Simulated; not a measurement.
europium atom (Eu), multiplicity 8 (core potentials on Eu); PBE/def2-SVP.

Input for the program:
Input for the program:
```yaml
crystal:
  periodic: [false, false, false]
  atoms:
    - {symbol: Eu, position_ang: [0.00000000, 0.00000000, 0.00000000]}
basis:
  gaussian:
    orbitals: def2-SVP
    point_charges:
      - {charge: 0.5, position_ang: [1.4176, 2.5626, 0.6506]}
hamiltonian:
  xc: pbe
magnetization: {spin_polarized: true, initial_magnetization: 7}
```

The log (banner, timings and long lists left out):

```
Functional definition: PBE
basis functions trapped inside cores are left out: 1
681 factors; their error is unknown
mean field evaluation 1: about -19329.6231 eV, gradient 3.5e1 eV
mean field evaluation 2: about -18934.9615 eV, gradient 3.6e2 eV
mean field evaluation 4: about -19330.7350 eV, gradient 1.6e1 eV
mean field evaluation 8: about -19331.5069 eV, gradient 2.2e-2 eV
mean field evaluation 16: about -19331.5003 eV, gradient 4.8e-5 eV
mean field -19331.50031737 eV, -710.4195333018 hartree, gradient 4.8e-5 eV, S^2 15.759533; 2 other end points of the search recorded, 0 dependent functions left out
reference -19331.50034625 eV, -710.4195343631 hartree; 21, 14 occupied and 56, 63 virtual orbitals, 681 factors
Total energy: -19331.50034625 eV, -710.4195343631 hartree
```
